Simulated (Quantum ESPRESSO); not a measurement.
**How a calculation on ZrC (Fm-3m, 2 atoms in the cell) responds to its settings**

```yaml
crystal:
  lattice:
    - [0.00000, 2.33311, 2.33311]
    - [2.33311, 0.00000, 2.33311]
    - [2.33311, 2.33311, 0.00000]
  atoms:
    - { symbol: Zr, position: [0.00000, 0.00000, 0.00000] }
    - { symbol: C, position: [0.50000, 0.50000, 0.50000] }
```

Base run A: Quantum ESPRESSO 7.5 with PBE, SSSP 1.1.2 efficiency (PBE) pseudopotentials, self-consistent single point.

Its settings: ecutwfc = 45 Ry; ecutrho = 360 Ry; occupations = smearing; smearing = methfessel-paxton; degauss = 0.0147 Ry; potentials = {Zr: Zr_pbe_v1.uspp.F.UPF, C: C.pbe-n-kjpaw_psl.1.0.0.UPF}; K_POINTS = automatic 10 10 10 0 0 0; conv_thr = 1e-10 Ry; mixing_beta = 0.7.

The starting cell comes from a database of computed structures (which also holds hypothetical and non-ambient phases and stackings), without a prior relaxation at this level. Its lattice was rescaled by a random factor within 2.5 % of one. In the base run, with a pressure of about 6 GPa the cell is away from its equilibrium volume at this level.

Total energies depend on the potentials, the functional and any Hubbard or dispersion term, so they are compared only between runs that share all of them.

Runs:
- B: ecutwfc: 45 Ry → 40 Ry; ecutrho: 360 Ry → 320 Ry; pseudopotentials: {Zr: Zr_pbe_v1.uspp.F.UPF, C: C.pbe-n-kjpaw_psl.1.0.0.UPF} → {Zr: zr_lda_v1.uspp.F.UPF, C: c_lda_v1.2.uspp.F.UPF} [LDA (PZ)]
- C: input_dft: default → pbesol [PBEsol]
- D: input_dft: default → rpbe [RPBE]
- E: input_dft: default → revpbe [revPBE]
- F: input_dft: default → blyp [BLYP]
- G: input_dft: default → wc [Wu-Cohen GGA]
- H: input_dft: default → pw91 [PW91]
- I: input_dft: default → vdw-df2 [vdW-DF2]
- J: input_dft: default → vdw-df-cx [vdW-DF-cx]
- K: input_dft: default → rvv10 [rVV10]

```
run  pressure (GPa)  rough core time (s)
---  --------------  -------------------
A              6.25                   20
B             -3.87                   10
C              0.61                   20
D              9.47                   20
E              8.60                   20
F             14.09                   20
G              1.36                   20
H              6.32                   20
I             17.86                  100
J              2.08                  100
K             10.25                   30
```

Run B against A: The pressure goes from 6.25 to -3.87 GPa.

Run G against A: The pressure goes from 6.25 to 1.36 GPa.

Run F against A: The pressure goes from 6.25 to 14.09 GPa.
